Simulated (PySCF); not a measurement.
Gas-phase reaction: WF4NH + NF3 ⇌ WF6 + HF + N2

Energies from PySCF, thermal terms from the rigid-rotor harmonic-oscillator model, ideal gas at 1 bar. † marks an energy on the PBE0/def2-TZVP geometry and frequencies; other levels use their own. CCSD(T) freezes the core. All species are closed-shell singlets. W: scalar-relativistic def2 core potential, no spin-orbit coupling. WF4NH: computed as isolated molecules; such fragments, hydroxides, amides, oligomers or adducts are transient or little studied in the gas. CCSD(T) isn't extrapolated to the basis-set limit. Warning, large T1 diagnostic: WF6 (CCSD(T)/def2-SVP†).

ωB97M-V/def2-TZVP† gives ΔH°(298 K) = -718 kJ.

What do PBE/def2-SVP, CCSD(T)/def2-SVP†, PBE/def2-TZVP† give?

PBE/def2-SVP: -639 kJ; CCSD(T)/def2-SVP†: -744 kJ; PBE/def2-TZVP†: -660 kJ. For scale, ΔH°(298 K) is -718 kJ at this level, -707 kJ at ωB97X-V/def2-TZVP†, and runs from -814 to -615 kJ over the 17 levels computed.
